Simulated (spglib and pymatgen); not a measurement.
This cell was written in a non-standard basis with a shifted origin.

```
Gd2Ga8Co
1.0
    4.21865     0.00000    11.08436
   -4.21865     0.00000     0.00000
    0.00000    -4.21865   -11.08436
Co Ga Gd
1 8 2
Cartesian
 -2.27824  -0.13888   0.25671
 -0.16891  -0.13888   5.79889
 -0.16891  -2.24820   3.63101
 -0.16891  -0.13888   1.52554
 -2.27824  -2.24820  -5.28547
 -0.16891  -2.24820  -3.11759
 -2.27824  -2.24820  -1.01211
  1.94041  -2.24820   1.52554
 -0.16891  -0.13888  10.07225
  1.94041  -0.13888   7.95890
 -2.27824  -0.13888   3.63888
```

Task: Find the space group, the conventional cell and the occupied Wyckoff positions.

Result: Tetragonal, point group 4/mmm, Pearson symbol tP11; the primitive cell holds 11 atoms. Sites, in one of the equivalent choices of origin:

Space group P4/mmm (No. 123); a = b = 4.219 Å, c = 11.084 Å, α = β = γ = 90.00°

| atom | site | symmetry | x | y | z |
|---|---|---|---|---|---|
| Gd | 2g | 4mm | 0.0000 | 0.0000 | 0.3051 |
| Ga | 4i | 2mm. | 0.0000 | 0.5000 | 0.1145 |
| Ga | 2e | mmm. | 0.0000 | 0.5000 | 0.5000 |
| Ga | 2h | 4mm | 0.5000 | 0.5000 | 0.3044 |
| Co | 1a | 4/mmm | 0.0000 | 0.0000 | 0.0000 |

The structure is the DFT-relaxed one (GGA, GGA+U or r2SCAN) of Materials Project entry mp-1102482. (spglib and pymatgen; tolerance 0.01 Å.)
